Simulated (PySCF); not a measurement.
B(All)(Cl)(H), SMILES C=CCBCl, singlet at its PBE0/def2-SVP optimised geometry (Å):

```
11

B      0.3382     0.5971     0.0000
C     -0.5039    -0.7179    -0.0657
C      0.1303    -1.8895     0.6175
C     -0.4130    -2.5850     1.6178
H     -0.5520    -0.9150    -1.1608
H     -1.5451    -0.5621     0.2574
H      1.1320    -2.1674     0.2654
H     -1.4074    -2.3462     2.0096
H      0.1167    -3.4210     2.0818
Cl    -0.4401     2.1674     0.0000
H      1.5451     0.5971     0.0000
```

Method: PBE0/def2-TZVP (PySCF). Cells within 0.4 Å of a nucleus heavier than hydrogen are left out (blank, or x).

Map of the deformation density (molecule minus spherical neutral atoms) (e/bohr³) on the plane z = 0.0 Å:

```
|1111111111111111111111111111111|
|1111111111111111111111111111111|
|1111111111111111111111111111111|
|1111111111111111111111111111111|
|1111111111111111111111111111111|
|1111111111110011111111111111111|
|1111111111110022211111111111111|
|1111111111122xx3211111111111111|
|1111111111123xx1111111111111111|
|11111111111221x1211111111111111|
|1111111111111134311111111111111|
|1111111111111234322221111111111|
|1111111111111123x45541111111111|
|111111111110012xxx7892011111111|
|1111111111111246xx4541111111111|
|1111111100111367422221111111111|
|1111111101343476311111111111111|
|1111111101576xx3100011111111111|
|1111111101344xx2100011111111111|
|1111111111111254100011111111111|
|1111111111000243111101111111111|
|1111111111000111123100111111111|
|1111111111100000134200111111111|
|1111111111111100122100111111111|
|1111111111111111111001111111111|
|1111111111111111111111111111111|
|1111111111111111111111111111111|
|1111111111111111111111111111111|
|1111111111111111111111111111111|
|1111111111111111111111111111111|
|1111111111111111111111111111111|
```
Scale: ten equal steps from -0.019 (start of '0') to 0.114 (end of '9'), in the order '0123456789'; x runs from -4.50 to 4.50, y from -4.50 (bottom) to 4.50 (top).
